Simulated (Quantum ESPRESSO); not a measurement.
**HoSi2Os2 with and without spin polarisation**

Wanted: the size of the moments of HoSi2Os2 in the parallel state.

Program: Quantum ESPRESSO 7.5. Level of theory: PBE; plane waves with SSSP 1.3 efficiency PBE potentials, no spin-orbit coupling. Results are calculated unless marked as measured.

This is a report of a sequence of runs, with most program output left out.

## (1) The structure

It takes space group I4/mmm (No. 139, tetragonal). Conventional cell: a = 4.125 Å, b = 4.125 Å, c = 9.668 Å, α = 90.00°, β = 90.00°, γ = 90.00°. Ho has 10 Si at 3.14 to 3.68 Å and 8 Os at 3.18 Å nearest. Si has 1 Si at 2.30 Å and 4 Os at 2.42 Å and 5 Ho at 3.14 to 3.68 Å nearest. Os has 4 Si at 2.42 Å and 4 Os at 2.92 Å and 4 Ho at 3.18 Å nearest. Farther neighbours are not listed.

The cell comes from the Crystallography Open Database.

## (2) Run 1, typed as ferro +

The signs are those of the starting moments on the seeded atoms, the atoms that are given a moment.

File pw.in:

```
&CONTROL
  calculation = 'scf'
  prefix = 'pwscf'
  outdir = './tmp'
  pseudo_dir = './pseudo'
  disk_io = 'nowf'
/
&SYSTEM
  ibrav = 0
  celldm(1) = 8
  nat = 5
  ntyp = 3
  ecutwfc = 45
  ecutrho = 360
  nbnd = 43
  occupations = 'smearing'
  smearing = 'fd'
  degauss = 0.00367493
  nspin = 2
  starting_magnetization(1) = 0.1905
  starting_magnetization(2) = 0
  starting_magnetization(3) = 0
/
&ELECTRONS
  conv_thr = 1d-08
  electron_maxstep = 150
  mixing_beta = 0.3
  mixing_ndim = 4
/
ATOMIC_SPECIES
Ho    164.9303 Ho.paw.z_21.atompaw.wentzcovitch.v1.2.upf
Si     28.0850 Si.pbe-n-rrkjus_psl.1.0.0.UPF
Os    190.2300 Os_pbe_v1.2.uspp.F.UPF
CELL_PARAMETERS alat
  -0.4872068272934    0.4872068272934    1.1418552000168
   0.4872068272934   -0.4872068272934    1.1418552000168
   0.4872068272934    0.4872068272934   -1.1418552000168
ATOMIC_POSITIONS crystal
Ho      0.0000000000    0.0000000000    0.0000000000
Si      0.3810000000    0.3810000000    0.0000000000
Si      0.6190000000    0.6190000000    0.0000000000
Os      0.7500000000    0.2500000000    0.5000000000
Os      0.2500000000    0.7500000000    0.5000000000
K_POINTS automatic
10 10 10 0 0 0
```

Launch:

```sh
$ OMP_NUM_THREADS=1 mpirun -n 4 pw.x -nk 4 -in pw.in > pw.out
```

Run time: 4.7 min. Hardware: 4 MPI ranks of AMD EPYC 9R14 (Zen 4), shared host; peak memory 1.4 GiB.

Spin moment in the atom's sphere by atom:

```csv
atom,spin moment in the atom's sphere (μB)
Ho1,3.73
Si2,0.00
Si3,0.00
Os4,0.03
Os5,0.03
```

Numbers from this step:

```
smearing term TS       : 0.05650 eV
magnetization          : 3.816 μB
absolute magnetization : 3.83 μB
final state            : ferromagnetic
```

## (3) Start 2: no spin polarisation

Edit pw.in of step 2 so:

```diff
@@ -14,3 +14,3 @@
   ecutrho = 360
-  nbnd = 43
+  nbnd = 41
   occupations = 'smearing'
@@ -18,6 +18,2 @@
   degauss = 0.00367493
-  nspin = 2
-  starting_magnetization(1) = 0.1905
-  starting_magnetization(2) = 0
-  starting_magnetization(3) = 0
 /
```

The job ended after 2.6 min (4 MPI ranks; peak memory 1.2 GiB; 10 min of CPU time).

Numbers from this step:

- smearing term TS: 0.2822 eV
- final state: non-magnetic (no spin polarisation)

## (4) What a mistake does

As a test, an input with a fault in it is run.

File pw.in:

```
&CONTROL
  calculation = 'scf'
  prefix = 'pwscf'
  outdir = './tmp'
  pseudo_dir = './pseudo'
  disk_io = 'nowf'
/
&SYSTEM
  ibrav = 0
  nat = 5
  ntyp = 3
  ecutwfc = 45
  ecutrho = 360
  nbnd = 43
  occupations = 'smearing'
  smearing = 'fd'
  degauss = 0.00367493
  nspin = 2
  starting_magnetization(1) = 0.1905
  starting_magnetization(2) = 0
  starting_magnetization(3) = 0
/
&ELECTRONS
  conv_thr = 1d-08
  electron_maxstep = 60
  mixing_beta = 0.3
  mixing_ndim = 4
/
ATOMIC_SPECIES
Ho    164.9303 Ho.paw.z_21.atompaw.wentzcovitch.v1.2.upf
Si     28.0850 Si.pbe-n-rrkjus_psl.1.0.0.UPF
Os    190.2300 Os_pbe_v1.2.uspp.F.UPF
CELL_PARAMETERS angstrom
  -2.0625500000    2.0625500000    4.8339500000
   2.0625500000   -2.0625500000    4.8339500000
   2.0625500000    2.0625500000   -4.8339500000
ATOMIC_POSITIONS crystal
Ho      0.0000000000    0.0000000000    0.0000000000
Si      0.3810000000    0.3810000000    0.0000000000
Si      0.6190000000    0.6190000000    0.0000000000
Os      0.7500000000    0.2500000000    0.5000000000
Os      0.2500000000    0.7500000000    0.5000000000
K_POINTS automatic
10 10 10 0 0 0
HUBBARD {ortho-atomic}
U Ho-6f 5.0
```

Wall time 0.99 s (4 MPI ranks); peak memory 0.08 GiB.

The run ended with an error.

The program's message: “determine_hubbard_occ (1): Mismatch between the requested and available manifolds”

The fault put into the input: a U on a shell that the file lacks.

## (5) Ranking

An order is kept where moments of 0.15 μB or more survive with the typed signs; meshes match where a doubled cell samples the same k points as the first cell.

Orders:

```csv
start,final state,typed order kept,energy over the lowest (meV a seeded atom),largest site moment (μB),net moment (μB a cell of the first run),mesh matched,CPU time (s)
ferro +,ferromagnetic,yes,0,3.728,3.816,yes,1116
no spin polarisation,non-magnetic,-,2689,0,0,yes,613.9
```

## (6) The lowest state again, with its states saved

Edit pw.in of step 4 so:

```diff
@@ -5,3 +5,3 @@
   pseudo_dir = './pseudo'
-  disk_io = 'nowf'
+  disk_io = 'low'
 /
@@ -9,2 +9,3 @@
   ibrav = 0
+  celldm(1) = 8
   nat = 5
@@ -13,3 +14,3 @@
   ecutrho = 360
-  nbnd = 43
+  nbnd = 47
   occupations = 'smearing'
@@ -24,3 +25,3 @@
   conv_thr = 1d-08
-  electron_maxstep = 60
+  electron_maxstep = 150
   mixing_beta = 0.3
@@ -32,6 +33,6 @@
 Os    190.2300 Os_pbe_v1.2.uspp.F.UPF
-CELL_PARAMETERS angstrom
-  -2.0625500000    2.0625500000    4.8339500000
-   2.0625500000   -2.0625500000    4.8339500000
-   2.0625500000    2.0625500000   -4.8339500000
+CELL_PARAMETERS alat
+  -0.4872068272934    0.4872068272934    1.1418552000168
+   0.4872068272934   -0.4872068272934    1.1418552000168
+   0.4872068272934    0.4872068272934   -1.1418552000168
 ATOMIC_POSITIONS crystal
@@ -44,3 +45 @@
 10 10 10 0 0 0
-HUBBARD {ortho-atomic}
-U Ho-6f 5.0
```

Elapsed: 4.4 min, on 4 MPI ranks; peak memory 1.5 GiB.

This step gave:

| Item | Value |
| --- | --- |
| smearing term TS | 0.05651 eV |
| magnetization | 3.816 μB |
| absolute magnetization | 3.83 μB |
| final state | ferromagnetic |
| largest moment | 3.728 μB |

## (7) Another way to count moments

projwfc.x projects the saved states on orthogonalised atomic orbitals of the pseudopotential files.

Wall time 7 s (4 MPI ranks); peak memory 0.52 GiB; 29 s of CPU time.

```csv
atom,moment in the sphere (μB),Löwdin moment (μB),Löwdin charge (e)
Ho1,3.728,3.736,21.334
Si2,-0.001,-0.001,3.341
Si3,-0.001,-0.001,3.341
Os4,0.028,0.042,16.385
Os5,0.028,0.042,16.385
```

## (8) Summary of results

* state found: ferromagnetic (from ferro +)
* largest site moment: 3.73 μB
* state without moments: 2689 meV a seeded atom higher

The largest moment reads 3.73 μB in the sphere and 3.74 μB by Löwdin projection; a site moment hangs on how space is shared out. No opposed start was run, so this says nothing of the order that the crystal takes. Open 4f shells have many stationary orbital fillings, so the state need not be the lowest, and spin-only moments miss the orbital part. Without a U the 4f states are treated as itinerant, which they seldom are. The cutoff lies under the 50 Ry that these files are usually run at.

[Logs and program files are shortened in this print: banners, set-up blocks, solver, clock and traceback lines can be left out without a mark of their own.]

[Logs are printed without paths, hosts, clocks, repeated set-up lines and the standing remarks that a program may print on its own settings, such as how far it seeks lower states.]

[Hosts, paths, dates, database ids (printed as entryN), source tags and the programs' standing remarks are cut or masked in the printed files.]

[Where a cell is said to come from a database of computed structures, the database is the Materials Project.]
